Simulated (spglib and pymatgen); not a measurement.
# BaH$_{2}$ in Pnma

Space group Pnma (No. 62); a = 6.843 Å, b = 4.178 Å, c = 7.891 Å, α = β = γ = 90.00°

```csv
atom,site,symmetry,x,y,z
Ba,4c,.m.,0.2605,0.2500,0.1129
H,4c,.m.,0.0282,0.2500,0.8192
H,4c,.m.,0.1451,0.2500,0.4284
```

The cell is strained by -2 % along [111]; perpendicular directions and fractional coordinates are kept.

Question: What space group results, and how do the sites split?

Answer: Triclinic, point group -1 (order 2, from 8), Pearson symbol aP12. (No energy is implied.) Sites in one of the equivalent settings:

Space group P-1 (No. 2); a = 4.1669 Å, b = 6.7925 Å, c = 7.8135 Å, α = 90.98°, β = 90.60°, γ = 90.52°

```
atom  site  symmetry       x       y       z
----  ----  --------  ------  ------  ------
Ba      2i         1  0.2500  0.7605  0.3871
Ba      2i         1  0.2500  0.2605  0.1129
H       2i         1  0.2500  0.5282  0.6808
H       2i         1  0.2500  0.0282  0.8192
H       2i         1  0.2500  0.6451  0.0716
H       2i         1  0.2500  0.1451  0.4284
```

Coordinates from mp-23715 of the Materials Project (computed, not measured). Worked out with spglib and pymatgen to 0.01 Å.
